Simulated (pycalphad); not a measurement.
CALPHAD calculation (pycalphad, COST 507 light-alloy database (1999)), 1 atm. These are 1990s assessments: newer ones move some temperatures and phases. Amounts are mole fractions of atoms.

### Question
Give the equilibrium state of Y-0.86Cu (at.%) at 477 °C.

### Answer
hcp, fraction 0.983, with <0.01 Cu at.%; CUY, fraction 0.017, with 50.0 Cu at.%.

### Question
Give the equilibrium state of Y-0.86Cu (at.%) at 927 °C.

### Answer
```
T = 1200.00 K, P = 101325 Pa, N = 1 mol of atoms
G = -75158 J/mol, H = 26633 J/mol, S = 84.83 J/(mol K)  (SER reference)
chemical potentials (J/mol): Y -74916, Cu -103122
phase             fraction       x(Y)      x(Cu)
HCP_A3              0.9739     1.0000      8e-07
LIQUID              0.0261     0.6701     0.3299
```

Database names, with the compositions (at.%) that they take in these runs: CUY: Y 50 Cu 50. HCP_A3 is hcp.
